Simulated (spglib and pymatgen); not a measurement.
## K5P2Au: one structure

A powder of K5P2Au is hexagonal.

Simulated powder pattern, Co Kα, λ = 1.79026 Å (kinematic, ideal powder, no thermal factors, no anomalous dispersion; the 18 strongest lines at most, above 1 %, up to 2θ = 90°):

```
2θ (°)  I/Imax (%)
------  ----------
10.98           87
21.06           22
21.78           76
26.87           46
30.68           45
36.91          100
38.62           30
39.78           27
43.26           14
44.85           30
48.73           13
50.59           17
58.14           12
59.43           13
59.55           18
66.49           17
70.00           21
72.05           15
```

Problem. Index the lines and give the lattice centring and cell parameters.

Solution. Centring P, a = b = 5.6560 Å, c = 18.7143 Å, α = β = 90.00°, γ = 120.00°. Lines: 10.98° (0002), 21.06° (1 0 -1 0), 21.78° (1 0 -1 1), 26.87° (1 0 -1 3), 30.68° (1 0 -1 4), 36.91° (1 1 -2 0), 38.62° (1 1 -2 2), 39.78° (1 0 -1 6), 43.26° (2 0 -2 1), 44.85° (1 0 -1 7), 48.73° (2 0 -2 4), 50.59° (1 1 -2 6), 58.14° (2 1 -3 1), 59.43° (2 0 -2 7), 59.55° (1 1 -2 8), 66.49° (3 0 -3 0), 70.00° (1 1 -2 10), 72.05° (2 1 -3 7). The structure behind the pattern has space group P6₃/mmc (No. 194); the lines alone need not fix it.

Structure: Materials Project mp-14624, relaxed with DFT. Analysis: spglib and pymatgen, 0.01 Å.
